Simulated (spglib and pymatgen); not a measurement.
Simulated powder pattern, Cu Kα1, λ = 1.54056 Å (kinematic, ideal powder, no thermal factors, no anomalous dispersion; the 14 strongest lines at most, above 1 %, up to 2θ = 90°):

| 2θ (°) | I/Imax (%) |
|---|---|
| 13.69 | 14 |
| 31.26 | 7.5 |
| 31.77 | 8.3 |
| 32.29 | 100 |
| 35.07 | 53 |
| 35.53 | 15 |
| 41.89 | 7.8 |
| 42.96 | 15 |
| 45.56 | 6.8 |
| 50.43 | 6.9 |
| 51.13 | 9.5 |
| 55.74 | 8.9 |
| 65.81 | 19 |
| 68.64 | 11 |

**Question.** To which candidate does the pattern belong?
A. HoCuSb2, P4/nmm, origin choice 1 (No. 129), a = b = 4.2849 Å, c = 9.7975 Å, α = β = γ = 90.00°
B. SmSb2Au, P4/nmm, origin choice 1 (No. 129), a = b = 4.4230 Å, c = 10.2805 Å, α = β = γ = 90.00°
C. HoSbRh, Pnma (No. 62), a = 7.1166 Å, b = 4.5375 Å, c = 7.7719 Å, α = β = γ = 90.00°
D. Ho5SbAu2, I4/mcm (No. 140), a = b = 8.0856 Å, c = 12.9297 Å, α = β = γ = 90.00°

**Answer.** D, Ho5SbAu2, I4/mcm (No. 140), a = b = 8.0856 Å, c = 12.9297 Å, α = β = γ = 90.00°

Other candidates: SmSb2Au, DFT-relaxed, Materials Project mp-1079703; HoSbRh, DFT-relaxed, Materials Project mp-1212118; HoCuSb2, DFT-relaxed, Materials Project mp-21015.

The structure is the DFT-relaxed one (GGA, GGA+U or r2SCAN) of Materials Project entry mp-1181047. By spglib and pymatgen, symprec 0.01 Å.
